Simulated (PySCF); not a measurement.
Exercise with solution: oscillator strength and radiative lifetime

pentachlorodisilane (Cl₅HSi₂), SMILES Cl[SiH](Cl)[Si](Cl)(Cl)Cl.

Geometry: ωB97X-D3(BJ)/def2-SVP. Other conformers were not sampled.

PySCF with TDDFT-PBE0/def2-SVPD puts the first singlet state with f over 0.02 at 6.18 eV (vertical), with the transition dipole (-0.262, 0.291, 0.000) in atomic units.

### Question
Find the oscillator strength, the wavelength and the radiative lifetime that this transition would have in vacuum if emission retraced absorption.

### Answer

|μ|² = 0.1533 au, so |μ| = 1.00 D. ΔE = 6.18/27.211 = 0.2271 hartree. f = (2/3) ΔE |μ|² = 0.023 (the program prints 0.023).
λ = 1239.84/6.18 = 201 nm; ν = 49845 cm⁻¹.
Einstein's coefficient A = 0.6670 ν² f s⁻¹ (ν in cm⁻¹) = 3.8e7 s⁻¹, so τ = 1/A = 26 ns. This state is S1. The figure is the radiative limit of this one transition; relaxation, internal conversion, crossing to triplets and a medium change what is measured.
